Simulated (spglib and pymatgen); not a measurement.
Ca₂CdPd₂ in Immm

Space group Immm (No. 71); a = 4.4757 Å, b = 5.9046 Å, c = 8.6150 Å, α = β = γ = 90.00°

| atom | site | symmetry | x | y | z |
|---|---|---|---|---|---|
| Ca | 4j | mm2 | 0.0000 | 0.5000 | 0.2015 |
| Cd | 2a | mmm | 0.0000 | 0.0000 | 0.0000 |
| Pd | 4h | m2m | 0.0000 | 0.2297 | 0.5000 |

The cell is strained by +3 % along [111]; perpendicular directions and fractional coordinates are kept.

Question: What space group results, and how do the sites split?

Answer: Triclinic, point group -1 (order 2, from 8), Pearson symbol aP5. Geometry alone; nothing is said of energy. Sites in one of the equivalent settings:

Space group P-1 (No. 2); a = 4.497 Å, b = 5.685 Å, c = 5.763 Å, α = 62.66°, β = 68.27°, γ = 67.16°

```
atom  site  symmetry       x       y       z
----  ----  --------  ------  ------  ------
Ca      2i         1  0.2015  0.2985  0.2985
Cd      1a        -1  0.0000  0.0000  0.0000
Pd      2i         1  0.5000  0.2703  0.7297
```

The structure is the DFT-relaxed one (GGA, GGA+U or r2SCAN) of Materials Project entry mp-1068286. Analysis: spglib and pymatgen, 0.01 Å.
